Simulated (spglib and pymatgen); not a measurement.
BaDy2ZnO5 structure problem

Here is the system:

```
CELL_PARAMETERS angstrom
     12.44544     0.00000     0.00000
      0.00000     5.76047     0.00000
      0.00000     0.00000     7.14999
ATOMIC_POSITIONS crystal
  Ba 0.10155 0.75000 0.07712
  Ba 0.89845 0.25000 0.92288
  Ba 0.39845 0.25000 0.57712
  Ba 0.60155 0.75000 0.42288
  Dy 0.07444 0.25000 0.39969
  Dy 0.92556 0.75000 0.60031
  Dy 0.42556 0.75000 0.89969
  Dy 0.57444 0.25000 0.10031
  Dy 0.20804 0.75000 0.61832
  Dy 0.79196 0.25000 0.38168
  Dy 0.29196 0.25000 0.11832
  Dy 0.70804 0.75000 0.88168
  Zn 0.14988 0.25000 0.80843
  Zn 0.85012 0.75000 0.19157
  Zn 0.35012 0.75000 0.30843
  Zn 0.64988 0.25000 0.69157
  O  0.60031 0.25000 0.42493
  O  0.39969 0.75000 0.57507
  O  0.89969 0.75000 0.92493
  O  0.10031 0.25000 0.07507
  O  0.27533 0.00042 0.85802
  O  0.72467 0.99958 0.14198
  O  0.22467 0.99958 0.35802
  O  0.77533 0.00042 0.64198
  O  0.77533 0.49958 0.64198
  O  0.22467 0.50042 0.35802
  O  0.72467 0.50042 0.14198
  O  0.27533 0.49958 0.85802
  O  0.06615 0.49842 0.66294
  O  0.93385 0.50158 0.33706
  O  0.43385 0.50158 0.16294
  O  0.56615 0.49842 0.83706
  O  0.56615 0.00158 0.83706
  O  0.43385 0.99842 0.16294
  O  0.93385 0.99842 0.33706
  O  0.06615 0.00158 0.66294
```

Task: What is the symmetry of this crystal? Give space group, standard cell and sites.

Result: Orthorhombic, point group mmm, Pearson symbol oP36; the primitive cell holds 36 atoms. Sites, in one of the equivalent choices of origin:

Space group Pnma (No. 62); a = 12.445 Å, b = 5.760 Å, c = 7.150 Å, α = 90.00°, β = 90.00°, γ = 90.00°

```json
[
 {"atom": "Ba", "site": "4c", "symmetry": ".m.", "x": "0.1016", "y": "0.7500", "z": "0.0771"},
 {"atom": "Dy", "site": "4c", "symmetry": ".m.", "x": "0.0744", "y": "0.2500", "z": "0.3997"},
 {"atom": "Dy", "site": "4c", "symmetry": ".m.", "x": "0.2920", "y": "0.2500", "z": "0.1183"},
 {"atom": "Zn", "site": "4c", "symmetry": ".m.", "x": "0.1499", "y": "0.2500", "z": "0.8084"},
 {"atom": "O", "site": "4c", "symmetry": ".m.", "x": "0.1003", "y": "0.2500", "z": "0.0751"},
 {"atom": "O", "site": "8d", "symmetry": "1", "x": "0.2247", "y": "0.5004", "z": "0.3580"},
 {"atom": "O", "site": "8d", "symmetry": "1", "x": "0.0662", "y": "0.0016", "z": "0.6629"}
]
```

Coordinates from mp-6643 of the Materials Project (computed, not measured). (spglib and pymatgen; tolerance 0.01 Å.)
